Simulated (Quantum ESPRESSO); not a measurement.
Quantum ESPRESSO run on FeAl (P4mm, 2 atoms in the cell): relaxation of the atoms.

Method: LDA (PZ), GBRV 1.5 ultrasoft (LDA) pseudopotentials (plane waves; Quantum ESPRESSO 7.5).

The input file:

```fortran
&control
  calculation = 'relax',
  prefix = 'scf',
  outdir = './tmp',
  pseudo_dir = './',
  verbosity = 'high',
  forc_conv_thr = 1.2e-03,
/
&system
  ibrav = 6,
  A = 2.918730000,
  C = 2.918730000,
  nat = 2,
  ntyp = 2,
  ecutwfc = 50,
  ecutrho = 400,
  occupations = 'smearing',
  smearing = 'fd',
  degauss = 0.0073499,
/
&electrons
  conv_thr = 1.0d-10,
  mixing_beta = 0.5,
/
&ions
/
ATOMIC_SPECIES
Al    26.9815  al_lda_v1.uspp.F.UPF
Fe    55.8450  fe_lda_v1.5.uspp.F.UPF
ATOMIC_POSITIONS bohr
Al    2.757800166    2.757800166    3.041257898
Fe    0.000000000    0.000000000    0.000000000
K_POINTS automatic
11 11 11  0 0 0
```

Output (repeated stretches shortened):

```
     Self-consistent Calculation

     iteration #  1     ecut=    50.00 Ry     beta= 0.50

---- Real-time Memory Report at c_bands before calling an iterative solver
           117 MiB given to the printing process from OS
            48 MiB allocation reported by mallinfo(arena+hblkhd)
------------------

     total energy              =    -255.03382853 Ry
     estimated scf accuracy    <       3.57271516 Ry

     iteration #  2     ecut=    50.00 Ry     beta= 0.50

---- Real-time Memory Report at c_bands before calling an iterative solver
           164 MiB given to the printing process from OS
   [... lines left out ...]

---- Real-time Memory Report at c_bands before calling an iterative solver
           167 MiB given to the printing process from OS
            73 MiB allocation reported by mallinfo(arena+hblkhd)
------------------

     total energy              =    -256.99839632 Ry
     estimated scf accuracy    <          1.5E-10 Ry

     iteration # 14     ecut=    50.00 Ry     beta= 0.50

---- Real-time Memory Report at c_bands before calling an iterative solver
           167 MiB given to the printing process from OS
            73 MiB allocation reported by mallinfo(arena+hblkhd)
------------------
     End of self-consistent calculation

     the Fermi energy is    12.7272 ev

!    total energy              =    -256.99839632 Ry
     estimated scf accuracy    <          8.0E-12 Ry
     smearing contrib. (-TS)   =      -0.00730663 Ry
     internal energy E=F+TS    =    -256.99108969 Ry

     convergence has been achieved in  14 iterations

     Forces acting on atoms (cartesian axes, Ry/au):

     atom    1 type  1   force =     0.00000000    0.00000000   -0.03521110
     atom    2 type  2   force =     0.00000000    0.00000000    0.03521110

     Total force =     0.049796     Total SCF correction =     0.000000

     BFGS Geometry Optimization
     Energy error            =      2.5E-03 Ry
     Gradient error          =      3.5E-02 Ry/Bohr

     number of scf cycles    =   1
     number of bfgs steps    =   0

   [... lines left out ...]
     the Fermi energy is    12.7406 ev
!    total energy              =    -257.00337703 Ry
     Total force =     0.003417     Total SCF correction =     0.000003
     the Fermi energy is    12.7407 ev
!    total energy              =    -257.00340020 Ry
     Total force =     0.000004     Total SCF correction =     0.000006
     bfgs converged in   5 scf cycles and   4 bfgs steps
   [... lines left out ...]
     (criteria: energy <  1.0E-04 Ry, force <  1.2E-03 Ry/Bohr)

     End of BFGS Geometry Optimization

     Final energy             =    -257.0034002043 Ry

     File ./tmp/scf.bfgs deleted, as requested
Begin final coordinates

ATOMIC_POSITIONS (bohr)
Al               2.7578001660        2.7578001660        2.8995314967
Fe               0.0000000000        0.0000000000        0.1417264013
End final coordinates

   JOB DONE.
```

The run converged.  The full log also holds: “SCF correction compared to forces is large: reduce conv_thr to get better values”.

Summary of the result:
| Quantity | Value |
|---|---|
| Free energy E − TS | -3496.7094 eV |
| Fermi level (on the code's own zero) | 12.74 eV |
| Relaxation steps | 4 |

The starting cell has typed, rounded lattice constants, without a prior relaxation at this level. Its lattice was rescaled by up to half a per cent. For this run, on top of that: one atom moved by 0.15 angstrom. Spin polarisation is off. The relaxation keeps the symmetry of its start, so its end need not be a minimum.

Cost on one core of a shared machine: roughly 90 s.
